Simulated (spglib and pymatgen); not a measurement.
## Zr2V3Fe in R-3m

Space group R-3m, hexagonal axes (No. 166); a = b = 5.2661 Å, c = 12.1112 Å, α = β = 90.00°, γ = 120.00°

```json
[
 {"atom": "Zr", "site": "6c", "symmetry": "3m", "x": "0.0000", "y": "0.0000", "z": "0.3741"},
 {"atom": "V", "site": "9d", "symmetry": ".2/m", "x": "0.5000", "y": "0.5000", "z": "0.5000"},
 {"atom": "Fe", "site": "3a", "symmetry": "-3m", "x": "0.0000", "y": "0.0000", "z": "0.0000"}
]
```

The cell is strained by -3 % along [001]; perpendicular directions and fractional coordinates are kept.

### Question
What space group results, and how do the sites split?

### Answer
Trigonal, point group -3m (order 12, from 12), Pearson symbol hR6. Sites in one of the equivalent settings:

Space group R-3m, hexagonal axes (No. 166); a = b = 5.2661 Å, c = 11.7479 Å, α = β = 90.00°, γ = 120.00°

```json
[
 {"atom": "Zr", "site": "6c", "symmetry": "3m", "x": "0.0000", "y": "0.0000", "z": "0.3741"},
 {"atom": "V", "site": "9d", "symmetry": ".2/m", "x": "0.5000", "y": "0.5000", "z": "0.5000"},
 {"atom": "Fe", "site": "3a", "symmetry": "-3m", "x": "0.0000", "y": "0.0000", "z": "0.0000"}
]
```

The structure is the DFT-relaxed one (GGA, GGA+U or r2SCAN) of Materials Project entry mp-1215479. Worked out with spglib and pymatgen to 0.01 Å.
